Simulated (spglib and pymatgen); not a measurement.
CaSi2NiO6 in C2/c

Space group C2/c (No. 15); a = 9.867 Å, b = 8.993 Å, c = 5.295 Å, α = γ = 90.00°, β = 106.10°

| atom | site | symmetry | x | y | z |
|---|---|---|---|---|---|
| Ca | 4e | 2 | 0.0000 | 0.2970 | 0.2500 |
| Si | 8f | 1 | 0.2870 | 0.0930 | 0.2274 |
| Ni | 4e | 2 | 0.0000 | 0.0914 | 0.7500 |
| O | 8f | 1 | 0.1491 | 0.4814 | 0.0070 |
| O | 8f | 1 | 0.3614 | 0.2500 | 0.3205 |
| O | 8f | 1 | 0.1158 | 0.0872 | 0.1422 |

**Question.** How many optical modes are there at Γ, of which symmetry, and which show in IR and Raman spectra?

**Answer.** Point group 2/m, 20 atoms in the primitive cell, 60 modes. Γ = 14Ag + 16Bg + 14Au + 16Bu. Acoustic: Au + 2Bu. IR active: 13Au + 14Bu. Raman active: 14Ag + 16Bg. Silent: none. (Labels as in phonopy's character tables, standard setting.)

Structure: Materials Project mp-19220, relaxed with DFT. (spglib and pymatgen; tolerance 0.01 Å.)
